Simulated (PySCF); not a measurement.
Isomers of C2H2O2. Gas-phase values, no solvent. One relaxed conformer stands for each flexible species; it need not be the lowest. Strings in code marks are SMILES.

The numbers are results of B3LYP-D3(BJ)/def2-TZVP (PySCF 2.14.0), not measurements. B3LYP has the VWN-RPA correlation part, as in Gaussian. 

```tsv
species	LUMO (eV)	HOMO (eV)
`C(=CO)=O`	-1.82	-6.54
`O=CC=O` (O–C–C–O torsion 180°)	-3.42	(withheld)
`O=C1CO1`	-0.42	-8.10
```

Problem. Complete the blanks.

Solution. 
- `O=CC=O` (O–C–C–O torsion 180°), HOMO (eV): -7.65
